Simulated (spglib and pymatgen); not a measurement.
Total pair distribution g(r) of the ideal crystal, all pairs weighted alike, broadened by a Gaussian of σ = 0.08 Å:

```json
[
 {"r (Å)": "1.4", "g(r)": "0.00"},
 {"r (Å)": "1.5", "g(r)": "0.02"},
 {"r (Å)": "1.6", "g(r)": "0.30"},
 {"r (Å)": "1.7", "g(r)": "1.42"},
 {"r (Å)": "1.8", "g(r)": "2.12"},
 {"r (Å)": "1.9", "g(r)": "1.09"},
 {"r (Å)": "2.0", "g(r)": "0.17"},
 {"r (Å)": "2.1", "g(r)": "0.09"},
 {"r (Å)": "2.2", "g(r)": "0.69"},
 {"r (Å)": "2.3", "g(r)": "1.85"},
 {"r (Å)": "2.4", "g(r)": "1.77"},
 {"r (Å)": "2.5", "g(r)": "0.64"},
 {"r (Å)": "2.6", "g(r)": "0.79"},
 {"r (Å)": "2.7", "g(r)": "2.17"},
 {"r (Å)": "2.8", "g(r)": "2.42"},
 {"r (Å)": "2.9", "g(r)": "1.34"},
 {"r (Å)": "3.0", "g(r)": "0.76"},
 {"r (Å)": "3.1", "g(r)": "0.71"},
 {"r (Å)": "3.2", "g(r)": "0.77"},
 {"r (Å)": "3.3", "g(r)": "0.65"},
 {"r (Å)": "3.4", "g(r)": "0.31"},
 {"r (Å)": "3.5", "g(r)": "0.46"},
 {"r (Å)": "3.6", "g(r)": "0.82"},
 {"r (Å)": "3.7", "g(r)": "0.97"},
 {"r (Å)": "3.8", "g(r)": "1.04"},
 {"r (Å)": "3.9", "g(r)": "0.97"},
 {"r (Å)": "4.0", "g(r)": "1.40"},
 {"r (Å)": "4.1", "g(r)": "1.14"},
 {"r (Å)": "4.2", "g(r)": "0.80"},
 {"r (Å)": "4.3", "g(r)": "0.80"},
 {"r (Å)": "4.4", "g(r)": "0.63"},
 {"r (Å)": "4.5", "g(r)": "0.80"},
 {"r (Å)": "4.6", "g(r)": "1.37"},
 {"r (Å)": "4.7", "g(r)": "1.51"},
 {"r (Å)": "4.8", "g(r)": "1.55"},
 {"r (Å)": "4.9", "g(r)": "1.52"},
 {"r (Å)": "5.0", "g(r)": "1.17"},
 {"r (Å)": "5.1", "g(r)": "0.55"},
 {"r (Å)": "5.2", "g(r)": "0.33"},
 {"r (Å)": "5.3", "g(r)": "0.53"},
 {"r (Å)": "5.4", "g(r)": "0.90"},
 {"r (Å)": "5.5", "g(r)": "1.17"},
 {"r (Å)": "5.6", "g(r)": "1.34"},
 {"r (Å)": "5.7", "g(r)": "1.37"},
 {"r (Å)": "5.8", "g(r)": "1.38"},
 {"r (Å)": "5.9", "g(r)": "1.27"},
 {"r (Å)": "6.0", "g(r)": "0.93"}
]
```

Question: Pick the candidate that matches the pair distribution.
(A) Gd4MgRu, F-43m (No. 216), a = b = c = 13.8554 Å, α = β = γ = 90.00°
(B) Gd(CoB)4, P4₂/nmc, origin choice 1 (No. 137), a = b = 5.0162 Å, c = 6.9986 Å, α = β = γ = 90.00°
(C) GdB4Ru, Pbam (No. 55), a = 5.9837 Å, b = 11.5714 Å, c = 3.5781 Å, α = β = γ = 90.00°

Answer: C, GdB4Ru, Pbam (No. 55), a = 5.9837 Å, b = 11.5714 Å, c = 3.5781 Å, α = β = γ = 90.00°

Other candidates: Gd4MgRu, DFT-relaxed, Materials Project mp-1213042; Gd(CoB)4, DFT-relaxed, Materials Project mp-1181496.

Structure: Materials Project mp-1192291, relaxed with DFT. Analysis: spglib and pymatgen, 0.01 Å.
